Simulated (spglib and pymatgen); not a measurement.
Space group I4/mmm (No. 139); a = b = 3.0789 Å, c = 10.2376 Å, α = β = γ = 90.00°

```csv
atom,site,symmetry,x,y,z
Li,4e,4mm,0.0000,0.0000,0.3548
H,4e,4mm,0.0000,0.0000,0.1633
Pd,2a,4/mmm,0.0000,0.0000,0.0000
```

Question: Which lines does a powder of this crystal give with neutron radiation (λ = 1.5401 Å)?

Answer: Simulated powder pattern, neutron, λ = 1.5401 Å (kinematic, ideal powder, no thermal factors, coherent scattering alone; the 30 strongest lines at most, above 1 %, up to 2θ = 90°):

| 2θ (°) | d (Å) | I/Imax (%) | hkl |
|---|---|---|---|
| 17.30 | 5.119 | 100 | (002) |
| 30.28 | 2.948 | 24 | (101) |
| 35.02 | 2.559 | 44 | (004) |
| 39.37 | 2.286 | 77 | (103) |
| 41.43 | 2.177 | 10 | (110) |
| 45.21 | 2.003 | 66 | (112) |
| 53.66 | 1.706 | 2.0 | (006) |
| 53.70 | 1.705 | 2.4 | (105) |
| 55.34 | 1.658 | 80 | (114) |
| 60.03 | 1.539 | 5.6 | (200) |
| 62.98 | 1.474 | 38 | (202) |
| 68.71 | 1.365 | 12 | (211) |
| 69.98 | 1.343 | 5.3 | (116) |
| 71.31 | 1.321 | 7.7 | (107) |
| 71.43 | 1.319 | 55 | (204) |
| 73.99 | 1.280 | 3.1 | (008) |
| 74.18 | 1.277 | 56 | (213) |
| 84.71 | 1.143 | 4.3 | (206) |
| 84.75 | 1.143 | 2.6 | (215) |
| 88.53 | 1.103 | 10 | (118) |

Structure: Materials Project mp-644389, relaxed with DFT. Worked out with spglib and pymatgen to 0.01 Å.
